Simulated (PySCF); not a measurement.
Gas-phase reaction: InCl3.NH3 + H2 ⇌ InH2Cl + NH3 + Cl2

Computed with PySCF and rigid-rotor harmonic-oscillator thermochemistry at 1 bar. † marks an energy on the PBE0/def2-TZVP geometry and frequencies. MP2 and CCSD(T) freeze the core. All species are closed-shell singlets. In: scalar-relativistic def2 core potential, no spin-orbit coupling. Adducts (InCl3.NH3) have no counterpoise correction, and HF, PBE, BLYP, B3LYP and PBE0 lack dispersion. InCl3.NH3, InH2Cl: computed as isolated molecules; such fragments, hydroxides, amides, oligomers or adducts are transient or little studied in the gas. MP2 isn't extrapolated to the basis-set limit. CCSD(T) isn't extrapolated to the basis-set limit.

M06-2X/def2-TZVP† gives ΔH°(298 K) = 515 kJ.

### Question
What do MP2/def2-SVP†, ωB97X-V/def2-TZVP†, CCSD(T)/def2-SVP† give?

### Answer
MP2/def2-SVP†: 554 kJ; ωB97X-V/def2-TZVP†: 485 kJ; CCSD(T)/def2-SVP†: 524 kJ. For scale, ΔH°(298 K) is 515 kJ at this level, 481 kJ at ωB97M-V/def2-TZVP†, and runs from 426 to 554 kJ over the 16 levels computed.
